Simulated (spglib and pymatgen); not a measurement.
Ba₃ZnN₂O: a form to analyse

The cell below is in an arbitrary setting: basis, origin, orientation and order of atoms are not standard.

```
CELL_PARAMETERS angstrom
     -5.36379     9.31245     2.30347
      1.47244    -4.32668    -9.09335
     -0.10597    -2.69115     3.15707
ATOMIC_POSITIONS crystal
  Ba 0.41495 0.94284 0.18404
  Ba 0.41495 0.50708 0.74828
  Ba 0.91495 0.72496 0.96616
  N  0.91495 0.42442 0.66562
  N  0.91495 0.02550 0.26670
  O  0.41495 0.22496 0.46616
  Zn 0.91495 0.22496 0.46616
```

Task: What is the symmetry of this crystal? Give space group, standard cell and sites.

Result: Tetragonal, point group 4/mmm, Pearson symbol tP7; the primitive cell holds 7 atoms. Sites, in one of the equivalent choices of origin:

Space group P4/mmm (No. 123); a = b = 4.150 Å, c = 9.293 Å, α = β = γ = 90.00°

```csv
atom,site,symmetry,x,y,z
Ba,2g,4mm,0.0000,0.0000,0.2179
Ba,1d,4/mmm,0.5000,0.5000,0.5000
Zn,1c,4/mmm,0.5000,0.5000,0.0000
N,2h,4mm,0.5000,0.5000,0.1995
O,1b,4/mmm,0.0000,0.0000,0.5000
```

Structure: Materials Project mp-545788, relaxed with DFT. (spglib and pymatgen; tolerance 0.01 Å.)
